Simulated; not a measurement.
zinc-blende GaAs, cell Ga32As32, at 600 K and a fixed volume of 23.71 Å³/atom (total pressure 1.7 GPa in the classical run, on this k-sampling). Calculation: PBE (plane waves, PAW). k-points: Γ only. The nuclei were sampled twice by Langevin dynamics: as classical particles (0.7 ps), and as quantum particles by path-integral MD with a ring of 3 beads (0.7 ps). The classical run's thermal shifts were scaled from its mean of 592 K to the target. k_BT = 51.7 meV.

```tsv
quantity	classical nuclei	quantum nuclei
kinetic energy of the nuclei (meV/atom)	78	79
potential energy above the static lattice (meV/atom)	79 ± 2	80 ± 2
pressure above the static lattice's (GPa)	1.20 ± 0.02	1.25 ± 0.02
U_iso of As (mean-square displacement along one axis)	0.012 Å²	0.012 Å²
U_iso of Ga (mean-square displacement along one axis)	0.015 Å²	0.015 Å²
As-Ga bond: mean and spread (Å)	2.500, 0.094	2.500, 0.095
```

Quantum less classical: total energy +2 ± 2 meV/atom, pressure +0.05 ± 0.03 GPa. The beads spread about their centres by 0.02 Å (As), 0.02 Å (Ga) rms. Sizes and k-sampling are small, so the differences are more reliable than the absolute values.

The quantum run took about 24 core-hours (a rough figure), the classical one roughly 6 core-hours.
